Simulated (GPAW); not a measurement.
## GPAW run on TiO (P1, 2 atoms in the cell): self-consistent single point

Method of the run: PBEsol, GPAW PAW datasets PBEsol (made by gpaw-setup) (plane waves; GPAW 25.7.0).

Input as run:

```python
from ase import Atoms
from ase.units import GPa
from gpaw import GPAW

atoms = Atoms(['Ti', 'O'],
              cell=[[2.810160, 0.000000, 0.000000],
                    [-1.405080, 2.433670, 0.000000],
                    [0.000000, 0.000000, 2.823850]],
              scaled_positions=[[0.674490, 0.341846, -0.007463],
                                [-0.007823, -0.008513, 0.507463]],
              pbc=True)

calc = GPAW(mode={'name': 'pw', 'ecut': 900},
            xc='PBEsol',
            kpts={'size': (11, 11, 10), 'gamma': True},
            occupations={'name': 'fermi-dirac', 'width': 0.1},
            nbands=-6,
            convergence={'density': 1e-05, 'energy': 1e-05},
            symmetry={'symmorphic': False, 'tolerance': 0.0005},
            maxiter=100,
            txt='-')

atoms.calc = calc

energy = atoms.get_potential_energy()
print('Energy (eV):', round(energy, 6))
forces = atoms.get_forces()
print('Forces (eV/Ang):')
print(forces.round(5))
stress = atoms.get_stress()
print('Stress (GPa, Voigt):', (stress / GPa).round(4))
```

Output, abridged:

```
Input parameters:
  convergence: {density: 1e-05,
                energy: 1e-05}
  kpts: {gamma: True,
         size: (11, 11, 10)}
  maxiter: 100
  mode: {ecut: 900,
         name: pw}
  nbands: -6
  occupations: {name: fermi-dirac,
                width: 0.1}
  symmetry: {symmorphic: False,
             tolerance: 0.0005}
  xc: PBEsol

species:
  Ti:
    name: Titanium
    Z: 22.0
    valence: 12
    core: 10
    charge: 0.0
    file: Ti.PBEsol.gz

    # Using partial waves for Ti as LCAO basis

  O:
    name: Oxygen
    Z: 8.0
    valence: 6
    core: 2
    charge: 0.0
    file: O.PBEsol.gz

    # Using partial waves for O as LCAO basis

Reference energy: -25231.714584  # eV

Spin-paired calculation

Convergence criteria:
 Maximum [total energy] change in last 3 cyles: 1e-05 eV / valence electron
 Maximum integral of absolute [dens]ity change: 1e-05 electrons / valence electron
 Maximum integral of absolute [eigenst]ate change: 4e-08 eV^2 / valence electron
 Maximum number of scf [iter]ations: 100

Symmetries present (total): 1
Symmetries with fractional translations: 0
1210 k-points: 11 x 11 x 10 Monkhorst-Pack grid + [0.000000,0.000000,1/20]
606 k-points in the irreducible part of the Brillouin zone
       k-points in crystal coordinates                weights
   0:     0.00000000    0.00000000    0.00000000          1/1210
   1:     0.00000000    0.00000000    0.10000000          2/1210
   2:     0.00000000    0.00000000    0.20000000          2/1210
   [... 7 lines left out ...]
          ...
 605:     0.45454545    0.45454545    0.50000000          2/1210

Wave functions: Plane wave expansion
  Cutoff energy: 900.000 eV
  Number of coefficients (min, max): 1154, 1198
  Pulay-stress correction: 0.000000 eV/Ang^3 (de/decut=0.000000)

Occupation numbers: Fermi-Dirac:
  width: 0.1000  # eV

Eigensolver

Densities:
  Coarse grid: 20*20*20 grid
  Fine grid: 40*40*40 grid
  Total Charge: 0.000000

Density mixing:
  Method: separate
  Backend: pulay
  Linear mixing parameter: 0.05
  old densities: 5
  Damping of long wavelength oscillations: 50

Hamiltonian:
  XC and Coulomb potentials evaluated on a 40*40*40 grid
  External potential:
    NoExternalPotential

XC parameters: PBEsol with 2 nearest neighbor stencil

Number of atoms: 2
Number of atomic orbitals: 17
Number of bands in calculation: 15
Number of valence electrons: 18
Bands to converge: occupied

Density initialized from atomic densities
  15 bands from LCAO basis set

Atomic positions and initial magnetic moments

Positions:
   0 Ti     1.415104    0.831940   -0.021074    ( 0.0000,  0.0000,  0.0000)
   1 O     -0.010022   -0.020718    1.432999    ( 0.0000,  0.0000,  0.0000)

Unit cell:
           periodic     x           y           z      points  spacing
  1. axis:    yes    2.810160    0.000000    0.000000    20     0.1217
  2. axis:    yes   -1.405080    2.433670    0.000000    20     0.1217
  3. axis:    yes    0.000000    0.000000    2.823850    20     0.1412

  Lengths:   2.810160   2.810160   2.823850
  Angles:   90.000000  90.000000 119.999999

Effective grid spacing dv^(1/3) = 0.1341

     iter     time        total  log10-change:
                         energy   eigst   dens
iter:   1 --:--:--   -18.536316
iter:   2 --:--:--   -18.302567   -1.16  -1.19
iter:   3 --:--:--   -17.800646   -1.37  -1.24
iter:   4 --:--:--   -17.805698   -2.84  -1.50
iter:   5 --:--:--   -17.815557   -2.12  -1.58
iter:   6 --:--:--   -17.813756   -3.30  -2.37
iter:   7 --:--:--   -17.811585   -2.87  -2.43
iter:   8 --:--:--   -17.810917   -4.33  -2.88
iter:   9 --:--:--   -17.810770   -4.85  -3.21
iter:  10 --:--:--   -17.810723   -4.84  -3.32
iter:  11 --:--:--   -17.810722c  -6.34  -3.83
iter:  12 --:--:--   -17.810722c  -8.08c -3.90
iter:  13 --:--:--   -17.810722c  -6.47  -3.93
iter:  14 --:--:--   -17.810721c  -8.10c -4.11
iter:  15 --:--:--   -17.810721c  -7.49c -4.14
iter:  16 --:--:--   -17.810721c  -8.33c -4.23
iter:  17 --:--:--   -17.810721c  -7.88c -4.26
iter:  18 --:--:--   -17.810722c  -6.95  -4.36
iter:  19 --:--:--   -17.810722c  -7.68c -4.61
iter:  20 --:--:--   -17.810722c  -8.56c -4.72
iter:  21 --:--:--   -17.810722c  -9.19c -4.91
iter:  22 --:--:--   -17.810722c  -8.82c -5.00c

Converged after 22 iterations.

Dipole moment: (2.683937, -0.848322, 0.301318) |e|*Ang

Energy contributions relative to reference atoms: (reference = -25231.714584)

Kinetic:        +17.083102
Potential:      -17.388103
External:        +0.000000
XC:             -17.711986
Entropy (-ST):   -0.003921
Local:           +0.208226
SIC:             +0.000000
--------------------------
Free energy:    -17.812683
Extrapolated:   -17.810722

Showing only first 2 kpts
 Kpt  Band  Eigenvalues  Occupancy
  0     7      6.44713    2.00000
  0     8      9.01736    2.00000
  0     9     13.33158    0.00000
  0    10     13.60178    0.00000

  1     7      6.32686    2.00000
  1     8      9.53862    2.00000
  1     9     13.05740    0.00002
  1    10     13.27399    0.00000

Fermi level: 11.91886

No gap
No difference between direct/indirect transitions
Energy (eV): -17.810722

Forces in eV/Ang:
  0 Ti   -0.16846   -0.37652    0.47396
  1 O     0.16847    0.37654   -0.47377

Stress tensor:
     0.024766     0.000037     0.001625
     0.000037     0.021798     0.003814
     0.001625     0.003814     0.030962
Stress (GPa, Voigt): [3.968  3.4925 4.9607 0.6111 0.2604 0.0059]
```

The run converged in 22 iterations. GPAW prints stress with tension positive.

At such cutoffs GPAW's stress carries a finite-basis (Pulay) error, which enters relaxed cells too; its log prints stress with tension positive.

The starting cell comes from a database of computed structures (which also holds hypothetical and non-ambient phases and stackings), without a prior relaxation at this level. Its atoms were displaced at random from the sites of space group no. 187. Spin polarisation is off, so a magnetic state, if there is one, cannot be reached.

Cost on one core of a shared machine: roughly 2 min.
